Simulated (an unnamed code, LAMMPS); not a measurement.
# Site preference of a vacancy of O in amorphous 92HfO2-8Al2O3 (mol %) (76 atoms), part 4 of 4

At which site of amorphous 92HfO2-8Al2O3 (mol %) (76 atoms) does a vacancy of O cost least, and what about the site decides it?

unnamed code; Kohn-Sham DFT, PBE, PAW (set soft_2), plane waves.

The cell: 22 Hf, 4 Al and 50 O. The quench rate of 50 K/ps is many orders above laboratory rates. The network of bonds at the start is that of the classical potential that made the cell. The Brillouin zone is sampled at Γ only, in a cell whose shortest periodic width is 10 Å. The levels lack spin–orbit coupling.

So far. Step 11 (Vacancy of O, site O70): The relaxation converged after 10 steps, 0.205 eV below its start, with a largest force component of 0.014 eV/Å.

## (12) Vacancy of O, site O72

The site has 3 bonded neighbours (Hf2Al) at 2.05 Å on average. 

input.yaml

```yaml
crystal:
  lattice:
    - [10.0519, 0.0, 0.0]
    - [0.0, 10.0519, 0.0]
    - [0.0, 0.0, 10.0519]
  atoms:
    [... atom lines 1 to 68 left out ...]
    - { symbol: O, position: [0.63159, 0.17486, 0.85487] }
    - { symbol: O, position: [0.80049, 0.63264, 0.90386] }
    - { symbol: O, position: [0.0525, 0.58268, 0.87965] }
    - { symbol: O, position: [0.31538, 0.64909, 0.98752] }
    - { symbol: O, position: [0.99346, 0.30147, 0.27459] }
    - { symbol: O, position: [0.85912, 0.42046, 0.55624] }
    - { symbol: O, position: [0.03032, 0.10837, 0.90157] }
kpoints:
  mp_grid: { grid: [1, 1, 1] }
hamiltonian:
  xc: pbe
scf:
  occupations: { method: fermi_dirac, width: 0.025 }
output:
  forces: true
  eigenvalues: true
relax:
  f_tol: 0.05
  max_steps: 90
```

Command:

```console
$ dft run input.yaml --threads 4 --pin off --max-ram 8192MiB --backend cpu --events-out ev --progress --plain --runs-dir out
```

Numbers of over 12 decimals in the logs are rounded to 6 here.

Log:

```text
[...]
Crystal: 75 atoms, lattice volume = 1015.651 Å³
Basis set: ecut = 420 eV, 19933 PW (Γ), exchange–correlation on 144×144×144 points (8 copies of the dense FFT grid, shifted against one another)
Bands: 527, of which v1, the nominal top of the filled ones, is band 439 counted from 1 (438 counted from 0)
Symmetry: 1 space group operations
[...]
k-points: 1
[...]
SCF iter   1: F=—  HF=-375942.019166 eV  |F-HF|=—  |Δ(HF+E_count)|=         —  Δρ=3.99e-3  dr2=2.52e-1  ethr=1.77e-3  ⟨swp⟩=5.0  Hψ=1651  notcnv=0  defer=56
[...]
SCF iter   5: F=—  HF=-375941.988569 eV  |F-HF|=—  |Δ(HF+E_count)|=   3.46e-4  Δρ=1.93e-4  dr2=3.83e-4  ethr=1.71e-7  ⟨swp⟩=2.0  Hψ=882  notcnv=0  defer=84
SCF iter   6: F=-375941.988561 eV  HF=-375941.988516 eV  |F-HF|=4.53e-5  |Δ(HF+E_count)|=   5.31e-5  Δρ=6.52e-5  dr2=5.40e-5  ethr=7.12e-9  ⟨swp⟩=10.0  Hψ=2636  notcnv=0
SCF 1 converged in 6 iterations: F = -375941.988561 eV  dr2 = 5.40e-5
[...]
relax step   1: F+E_penalty+E_count = -375941.98856083 eV  Δ(F+E_penalty+E_count) = +0.000e0 eV  max|allowed force component| = 7.561e-1 eV/Å  Δτ_max = 0.0000 Å  (6 SCF iters, dr2 threshold 6.25e-5 eV, accepted)
[...]
relax step   2: F+E_penalty+E_count = -375942.14307226 eV  Δ(F+E_penalty+E_count) = -1.545e-1 eV  max|allowed force component| = 5.769e-1 eV/Å  Δτ_max = 0.1989 Å  (7 SCF iters, dr2 threshold 3.57e-5 eV, accepted)
[...]
relax step   3: F+E_penalty+E_count = -375942.19884380 eV  Δ(F+E_penalty+E_count) = -5.577e-2 eV  max|allowed force component| = 1.416e-1 eV/Å  Δτ_max = 0.0356 Å  (5 SCF iters, dr2 threshold 2.08e-5 eV, accepted)
relax step   4: F+E_penalty+E_count = -375942.05529307 eV  Δ(F+E_penalty+E_count) = +1.436e-1 eV  max|allowed force component| = 5.958e-1 eV/Å  Δτ_max = 0.2000 Å  (11 SCF iters, rejected (line search))
relax step   5: F+E_penalty+E_count = -375942.22159693 eV  Δ(F+E_penalty+E_count) = -2.275e-2 eV  max|allowed force component| = 9.042e-2 eV/Å  Δτ_max = 0.0593 Å  (10 SCF iters, accepted)
relax step   6: F+E_penalty+E_count = -375942.22368494 eV  Δ(F+E_penalty+E_count) = -2.088e-3 eV  max|allowed force component| = 1.370e-1 eV/Å  Δτ_max = 0.1000 Å  (9 SCF iters, accepted)
relax step   7: F+E_penalty+E_count = -375942.22736848 eV  Δ(F+E_penalty+E_count) = -3.684e-3 eV  max|allowed force component| = 5.786e-2 eV/Å  Δτ_max = 0.0318 Å  (5 SCF iters, dr2 threshold 7.65e-6 eV, accepted)
relax step   8: F+E_penalty+E_count = -375942.22247248 eV  Δ(F+E_penalty+E_count) = +4.896e-3 eV  max|allowed force component| = 9.515e-2 eV/Å  Δτ_max = 0.0698 Å  (9 SCF iters, rejected (line search))
[...]
relax step   9: F+E_penalty+E_count = -375942.22846299 eV  Δ(F+E_penalty+E_count) = -1.095e-3 eV  max|allowed force component| = 3.600e-2 eV/Å  Δτ_max = 0.0212 Å  (9 SCF iters, accepted)
SCF converged after 9 iterations
Free energy (F): -375942.228463 eV
[...]
Internal energy: -375942.228463 eV  (E = F + TS)
E sigma→0 (E₀):  -375942.228463 eV
Fermi energy:    13.130265 eV
[...]
Σ components = -375942.228463   (vs F -375942.228463, Δ=0.00e0)
--- Forces (eV/Å), atoms counted from 1 ---
  atom   1  Hf     0.02878024     0.00272018    -0.02297723
  atom   2  Hf     0.00703384    -0.02354739    -0.00521608
  atom   3  Hf    -0.01551637    -0.01750227     0.01734328
  atom   4  Hf    -0.03600299     0.02601092    -0.01341520
[...]
atom  75  O      0.00842738     0.00568772    -0.00348463
  max |Σ_I F_I| component: 7.35e-5 eV/Å
--- Band table (eV) ---
[...]
--- Relaxed structure (9 steps of the walk, 7 accepted, 0 SCFs on fresh bases) ---
  F+E_penalty+E_count = -375942.22846299 eV   max|allowed force component| = 3.600e-2 eV/Å
  atoms:
    - { symbol: Hf, position: [0.727415, 0.774001, 0.319988] }
    - { symbol: Hf, position: [0.660610, 0.489026, 0.519244] }
    - { symbol: Hf, position: [0.178430, 0.751211, 0.841816] }
    - { symbol: Hf, position: [0.979228, 0.265560, 0.500744] }
[...]
- { symbol: O, position: [0.032238, 0.104682, 0.907224] }
```

Elapsed: 9.5 min, on 4 threads of AMD EPYC (Zen 3), shared host; peak memory 1.8 GiB.

The relaxation converged after 9 steps, 0.240 eV below its start, with a largest force component of 0.036 eV/Å.

## (13) Vacancy of O, site O75

The site has 3 bonded neighbours (Hf3) at 2.14 Å on average. 

Input and log are left out; they have the form of those shown for this kind of step.

Elapsed: 9.3 min, on 4 threads of AMD EPYC (Zen 3), shared host; peak memory 1.7 GiB.

The relaxation converged after 8 steps, 0.180 eV below its start, with a largest force component of 0.043 eV/Å.

The surroundings of the place of the removed atom, after relaxation: 11 atoms, nearest first, with positions taken from that point. Atoms keep their numbers of the cell before the removal, where the removed atom was number 75.

```tsv
atom	x	y	z	distance (Å)	bonds
Hf4	1.31	-1.60	-0.60	2.15	6
Hf2	-1.92	0.88	-0.48	2.16	5
Hf22	0.56	1.32	1.74	2.26	6
O48	-1.41	1.84	1.20	2.61	3
O56	-0.22	2.12	-1.68	2.72	3
O28	1.96	-1.37	1.38	2.76	3
O72	-0.35	-0.42	2.72	2.78	3
O65	-0.52	-2.28	-1.67	2.87	3
O57	2.31	1.64	0.63	2.91	4
Hf7	1.79	1.81	-1.49	2.95	6
O49	-2.00	-0.06	-2.29	3.04	3
```

The column of bonds counts only the pairs O-Hf within 2.98 Å, O-Al within 2.38 Å; other neighbours, such as metal atoms beside each other in a compound, aren't counted, and periodic images can show an atom twice.

The largest move is 0.23 Å, by Hf7.

## (14) The sites compared

All these cells hold the same atoms, so their energies can be compared with no chemical potential.

```tsv
site	neighbours	mean distance (Å)	atoms within 6 Å	energy over the best site (eV)	before relaxation (eV)	gain on relaxing (eV)
O70	Hf3Al	2.14	74	0.00	0.00	0.20
O48	Hf3	2.12	67	0.29	0.32	0.24
O30	Hf4	2.29	73	0.40	0.39	0.20
O72	Hf2Al	2.05	67	0.41	0.44	0.24
O29	Hf2	1.93	68	0.41	0.46	0.25
O45	Hf3	2.16	67	0.47	0.39	0.13
O75	Hf3	2.14	67	0.55	0.52	0.18
O51	Hf2Al	2.04	71	0.56	0.55	0.19
O59	Hf3	2.15	70	0.85	0.81	0.16
```

Neighbours are those of the relaxed host within 2.82 Å (O-Hf), 2.38 Å (O-Al); other pairs aren't counted.

## (15) What came out

The cheapest site is O70 (4 neighbours, Hf3Al); the dearest, O59 (3 neighbours, Hf3), costs 0.85 eV more. By coordination the energies over the best site are 0.41 eV with 2 neighbours, 0.29 to 0.85 eV with 3 neighbours and 0.00 to 0.40 eV with 4 neighbours. Relaxation gains 0.13 to 0.25 eV and leaves the best site the same.

Caveats: Defects are neutral and interact with their images. The defect cells ran without spin polarisation, so cut bonds can't carry moments. In a disordered cell the relaxation can also rearrange atoms far from the site. Only 9 of the 50 O sites were tried; unless symmetry makes the others alike to these, a cheaper one may exist. The pressure of -4.0 GPa shows the cell to be stretched for this functional.

The DFT runs together took 1.9 h of wall time.

[Logs are printed without paths, hosts, clocks, repeated set-up lines and the standing remarks that a program may print on its own settings, such as how far it seeks lower states.]

[Hosts, paths, dates, database ids (printed as entryN), source tags and the programs' standing remarks are cut or masked in the printed files.]
